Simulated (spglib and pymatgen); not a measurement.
Lu₃SnC structure problem

An unreduced description of a crystal follows.

```yaml
crystal:
  lattice:
    - [-4.72822, 4.72822, 4.72822]
    - [4.72822, 0.00000, -4.72822]
    - [-4.72822, 4.72822, 0.00000]
  atoms:
    - { symbol: C, position: [0.33712, 0.97215, 0.07415] }
    - { symbol: Lu, position: [0.83712, 0.97215, 0.57415] }
    - { symbol: Lu, position: [0.83712, 0.47215, 0.57415] }
    - { symbol: Lu, position: [0.83712, 0.47215, 0.07415] }
    - { symbol: Sn, position: [0.83712, 0.97215, 0.07415] }
```

### Question
Reduce this cell to its standard setting and name the space group.

### Answer
Cubic, point group m-3m, Pearson symbol cP5, anti-perovskite structure; the primitive cell holds 5 atoms. Sites, in one of the equivalent choices of origin:

Space group Pm-3m (No. 221); a = b = c = 4.728 Å, α = β = γ = 90.00°

```json
[
 {"atom": "Lu", "site": "3c", "symmetry": "4/mm.m", "x": "0.0000", "y": "0.5000", "z": "0.5000"},
 {"atom": "Sn", "site": "1a", "symmetry": "m-3m", "x": "0.0000", "y": "0.0000", "z": "0.0000"},
 {"atom": "C", "site": "1b", "symmetry": "m-3m", "x": "0.5000", "y": "0.5000", "z": "0.5000"}
]
```

Coordinates from mp-10609 of the Materials Project (computed, not measured). Analysis: spglib and pymatgen, 0.01 Å.
